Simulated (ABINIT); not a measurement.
Worked example: self-consistent single point of GaN (R3m, 2 atoms in the cell) in ABINIT.

Level of theory: PBE, norm-conserving pseudopotentials (PseudoDojo nc-sr-05 PBE standard) (plane waves; ABINIT 10.0.3).

```yaml
crystal:
  lattice:
    - [0.00000, 2.24870, 2.24870]
    - [2.24870, 0.00000, 2.24870]
    - [2.24870, 2.24870, 0.00000]
  atoms:
    - { symbol: Ga, position: [0.00642, 0.00642, 0.00642] }
    - { symbol: N, position: [0.25000, 0.25000, 0.25000] }
```

Reference input (self-consistent single point, DFT, PBE, plane waves, norm-conserving pseudopotentials (PseudoDojo nc-sr-05 PBE standard)): pseudos = [Ga.upf, N.upf]; ecut = 42 Ha; ixc = 11; occopt = 3; tsmear = 0.02 eV; ngkpt = 5 5 5; nshiftk = 1; shiftk = 0 0 0; potentials = PseudoDojo nc-sr-05 PBE standard; nband = 14; kptopt = 1; nstep = 80. This run's input differs from it in these lines:

```diff
@@ -25,3 +25,3 @@
 nstep 80
-toldfe 1.0e-09
+toldfe 1.0e-05
 prtwf 0
```

Log, with long lists cut:

```
--- !BeginCycle
solver: {iscf: 7, nstep: 80, nline: 4, wfoptalg: 0, }
tolerances: {toldfe: 1.00E-05, }
...

     iter   Etot(hartree)      deltaE(h)  residm     vres2
 ETOT  1  -86.250389354445    -8.625E+01 5.732E-01 6.811E+02
 ETOT  2  -86.741217946916    -4.908E-01 1.935E-02 6.525E+02
 ETOT  3  -86.878218330655    -1.370E-01 7.735E-03 7.352E-01
 ETOT  4  -86.878329502722    -1.112E-04 2.069E-03 4.735E-02
 ETOT  5  -86.878334869436    -5.367E-06 4.353E-04 3.105E-03
 ETOT  6  -86.878335463017    -5.936E-07 1.709E-03 4.542E-04
 At SCF step    6, etot is converged :
  for the second time, diff in etot=  5.936E-07 < toldfe=  1.000E-05

 Cartesian components of stress tensor (hartree/bohr^3)
  sigma(1 1)= -2.16993679E-04  sigma(3 2)= -7.11183096E-05
  sigma(2 2)= -2.16993679E-04  sigma(3 1)= -7.11183096E-05
  sigma(3 3)= -2.16993679E-04  sigma(2 1)= -7.11183096E-05

 ----iterations are completed or convergence reached----

 reduced coordinates (array xred) for    2 atoms
       0.006419000003      0.006419000003      0.006419000003
       0.250000000000      0.250000000000      0.250000000000
 cartesian forces (eV/Angstrom) at end:
    1     -0.41802562340981    -0.41802562340981    -0.41802562340981
    2      0.41802562340981     0.41802562340981     0.41802562340981
 frms,max,avg= 4.1802562E-01 4.1802562E-01   2.552E-04  2.552E-04  2.552E-04 e/A
   [... lines left out ...]
 Fermi (or HOMO) energy (eV) =   6.26088   Average Vxc (eV)= -11.76582
   [... lines left out ...]
total_energy        : -8.68783354630174E+01
total_energy_eV     : -2.36407973540202E+03
band_energy         : -3.05562117567491E+00
...

-Cartesian components of stress tensor (GPa)         [Pressure=  6.3842E+00 GPa]
- sigma(1 1)= -6.38417336E+00  sigma(3 2)= -2.09237255E+00
- sigma(2 2)= -6.38417336E+00  sigma(3 1)= -2.09237255E+00
- sigma(3 3)= -6.38417336E+00  sigma(2 1)= -2.09237255E+00

 Calculation completed.
```

The run converged in 6 iterations. Against the reference run the free energy hardly moves (within 1 meV/atom), the pressure goes from 6.67 to 6.38 GPa, the largest force hardly changes (0.723 to 0.724 eV/Å) and the gap on the mesh hardly changes (1.738 to 1.737 eV).

The starting cell has typed, rounded lattice constants, without a prior relaxation at this level. Its lattice was rescaled by up to half a per cent. One atom was moved a little off its site on purpose. With a pressure of about 6 GPa the cell is away from its equilibrium volume at this level.
